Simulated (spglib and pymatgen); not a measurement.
# InS: a form to analyse

```
CELL_PARAMETERS angstrom
      4.08622     0.00000     0.00000
      0.00000    11.19883     0.00000
     -3.91837     0.00000     4.11383
ATOMIC_POSITIONS crystal
  In 0.10938 0.12322 0.06562
  In 0.89062 0.87678 0.93438
  In 0.89062 0.62322 0.43438
  In 0.10938 0.37678 0.56562
  S  0.00320 0.65093 0.99945
  S  0.99680 0.34907 0.00055
  S  0.99680 0.15093 0.50055
  S  0.00320 0.84907 0.49945
```

### Question
Give it as an XYZ file.

### Answer

```xyz
8
Lattice="4.0862 0.0000 0.0000 0.0000 11.1988 0.0000 -3.9184 0.0000 4.1138" Properties=species:S:1:pos:R:3 pbc="T T T"
In     0.1898     1.3799     0.2699
In    -0.0220     9.8189     3.8439
In     1.9372     6.9793     1.7870
In    -1.7694     4.2195     2.3269
S     -3.9031     7.2897     4.1116
S      4.0710     3.9092     0.0023
S      2.1118     1.6902     2.0592
S     -1.9440     9.5086     2.0547
```

Structure: Materials Project mp-630528, relaxed with DFT. (spglib and pymatgen; tolerance 0.01 Å.)
